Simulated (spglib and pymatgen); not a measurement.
## KCu₂AsS₃: a form to analyse

```cif
data_As4Cu8K4S12
_chemical_formula_sum 'K4 Cu8 As4 S12'
_space_group_name_H-M_alt 'P-1'
_space_group_IT_number 2
_space_group_name_Hall '-P 1'
_cell_length_a 6.33852
_cell_length_b 8.97342
_cell_length_c 10.35406
_cell_angle_alpha 90.708
_cell_angle_beta 91.333
_cell_angle_gamma 90.653
loop_
_space_group_symop_operation_xyz
  'x, y, z'
  '-x, -y, -z'
loop_
_atom_site_label
_atom_site_type_symbol
_atom_site_symmetry_multiplicity
_atom_site_Wyckoff_symbol
_atom_site_fract_x
_atom_site_fract_y
_atom_site_fract_z
_atom_site_occupancy
K1 K 2 i 0.79440 0.06690 0.13150 1
K2 K 2 i 0.29790 0.06980 0.37080 1
Cu1 Cu 2 i 0.57210 0.34710 0.54470 1
Cu2 Cu 2 i 0.01490 0.25170 0.64430 1
Cu3 Cu 2 i 0.06720 0.35690 0.96120 1
Cu4 Cu 2 i 0.49910 0.40260 0.16510 1
As1 As 2 i 0.46780 0.68490 0.15310 1
As2 As 2 i 0.01800 0.54820 0.64480 1
S1 S 2 i 0.14570 0.80540 0.16530 1
S2 S 2 i 0.36490 0.19590 0.67110 1
S3 S 2 i 0.86110 0.41790 0.14350 1
S4 S 2 i 0.15050 0.77080 0.55590 1
S5 S 2 i 0.36350 0.22470 0.02620 1
S6 S 2 i 0.34630 0.41980 0.36060 1
```

Task: Compute the powder pattern for neutron radiation (λ = 1.5401 Å).

Result: Simulated powder pattern, neutron, λ = 1.5401 Å (kinematic, ideal powder, no thermal factors, coherent scattering alone; the 30 strongest lines at most, above 1 %, up to 2θ = 90°):

```json
[
 {"2θ (°)": "9.85", "d (Å)": "8.972", "I/Imax (%)": "100", "hkl": "(010)"},
 {"2θ (°)": "12.96", "d (Å)": "6.822", "I/Imax (%)": "11", "hkl": "(0 -1 1)"},
 {"2θ (°)": "28.13", "d (Å)": "3.168", "I/Imax (%)": "24", "hkl": "(200)"},
 {"2θ (°)": "29.15", "d (Å)": "3.060", "I/Imax (%)": "20", "hkl": "(-1 0 3)"},
 {"2θ (°)": "29.70", "d (Å)": "3.005", "I/Imax (%)": "11", "hkl": "(-1 2 2)"},
 {"2θ (°)": "29.74", "d (Å)": "3.001", "I/Imax (%)": "20", "hkl": "(103)"},
 {"2θ (°)": "29.76", "d (Å)": "2.998", "I/Imax (%)": "22", "hkl": "(2 -1 0)"},
 {"2θ (°)": "29.79", "d (Å)": "2.995", "I/Imax (%)": "13", "hkl": "(1 -2 2)"},
 {"2θ (°)": "29.99", "d (Å)": "2.977", "I/Imax (%)": "15", "hkl": "(210)"},
 {"2θ (°)": "30.78", "d (Å)": "2.901", "I/Imax (%)": "38", "hkl": "(1 1 -3)"},
 {"2θ (°)": "30.98", "d (Å)": "2.883", "I/Imax (%)": "31", "hkl": "(0 -3 1)"},
 {"2θ (°)": "31.20", "d (Å)": "2.864", "I/Imax (%)": "12", "hkl": "(031)"},
 {"2θ (°)": "31.56", "d (Å)": "2.832", "I/Imax (%)": "36", "hkl": "(113)"},
 {"2θ (°)": "34.43", "d (Å)": "2.602", "I/Imax (%)": "14", "hkl": "(2 -2 0)"},
 {"2θ (°)": "34.63", "d (Å)": "2.588", "I/Imax (%)": "15", "hkl": "(004)"},
 {"2θ (°)": "37.95", "d (Å)": "2.368", "I/Imax (%)": "13", "hkl": "(132)"},
 {"2θ (°)": "42.24", "d (Å)": "2.137", "I/Imax (%)": "12", "hkl": "(2 -3 1)"},
 {"2θ (°)": "46.82", "d (Å)": "1.938", "I/Imax (%)": "12", "hkl": "(142)"},
 {"2θ (°)": "50.05", "d (Å)": "1.820", "I/Imax (%)": "23", "hkl": "(-3 0 3)"},
 {"2θ (°)": "50.32", "d (Å)": "1.811", "I/Imax (%)": "12", "hkl": "(2 -4 1)"},
 {"2θ (°)": "51.18", "d (Å)": "1.783", "I/Imax (%)": "34", "hkl": "(303)+(3 1 -3)"},
 {"2θ (°)": "53.02", "d (Å)": "1.725", "I/Imax (%)": "11", "hkl": "(006)"},
 {"2θ (°)": "53.45", "d (Å)": "1.712", "I/Imax (%)": "19", "hkl": "(0 -3 5)"},
 {"2θ (°)": "54.14", "d (Å)": "1.692", "I/Imax (%)": "21", "hkl": "(035)"},
 {"2θ (°)": "55.61", "d (Å)": "1.651", "I/Imax (%)": "12", "hkl": "(-3 3 2)"},
 {"2θ (°)": "55.85", "d (Å)": "1.644", "I/Imax (%)": "15", "hkl": "(1 -4 4)"},
 {"2θ (°)": "55.89", "d (Å)": "1.643", "I/Imax (%)": "12", "hkl": "(-1 1 6)"},
 {"2θ (°)": "55.95", "d (Å)": "1.642", "I/Imax (%)": "14", "hkl": "(3 3 -2)"},
 {"2θ (°)": "56.92", "d (Å)": "1.616", "I/Imax (%)": "18", "hkl": "(332)"},
 {"2θ (°)": "77.48", "d (Å)": "1.231", "I/Imax (%)": "11", "hkl": "(-3 3 6)"}
]
```

Structure: Materials Project mp-554421, relaxed with DFT. Analysis: spglib and pymatgen, 0.01 Å.
